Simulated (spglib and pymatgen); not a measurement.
Space group I4/mmm (No. 139); a = b = 3.874 Å, c = 10.807 Å, α = β = γ = 90.00°

| atom | site | symmetry | x | y | z |
|---|---|---|---|---|---|
| Pr | 2a | 4/mmm | 0.0000 | 0.0000 | 0.0000 |
| B | 4e | 4mm | 0.0000 | 0.0000 | 0.3627 |
| Pt | 4d | -4m2 | 0.0000 | 0.5000 | 0.2500 |
| C | 2b | 4/mmm | 0.0000 | 0.0000 | 0.5000 |

### Question
What layers does a cut along (101) meet, and what is the surface unit cell?

### Answer
Surface mesh 3.874 Å × 6.058 Å, angle 108.6°, area 22.24 Å². The stacking repeats (up to a lateral shift) every 3.647 Å. Layers (atoms within 0.1 Å grouped), per mesh:

```
layer  height (Å)  atoms  gap to next (Å)
-----  ----------  -----  ---------------
1            0.00     Pr             0.91
2            0.91     Pt             0.41
3            1.32      B             0.50
4            1.82      C             0.50
5            2.32      B             0.41
6            2.74     Pt             0.91
```

The structure is the DFT-relaxed one (GGA, GGA+U or r2SCAN) of Materials Project entry mp-12986. Worked out with spglib and pymatgen to 0.01 Å.
